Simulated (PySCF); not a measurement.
C₄H₁₀Se, SMILES CC[Se]CC.

Geometry: B3LYP-D3(BJ)/def2-SVP. The values are those of a single conformer.

Method: HF/def2-TZVP in PySCF.

The molecule is in vacuum.

Computed frontier levels, gap, dipole moment and polarisability:
```json
{
 "highest_occupied_level": "-8.54 eV",
 "lowest_empty_level": "3.41 eV",
 "orbital_gap": "11.95 eV",
 "dipole_moment": "1.82 D",
 "quadrupole, principal values (traceless, Buckingham form, about the centre of nuclear charge)": "-3.66, -1.70, 5.36 D·Å",
 "mean_static_polarisability": "74.8 bohr³ (11.09 Å³)",
 "polarisability_principal_values": "61.1, 71.3, 92.2 bohr³"
}
```
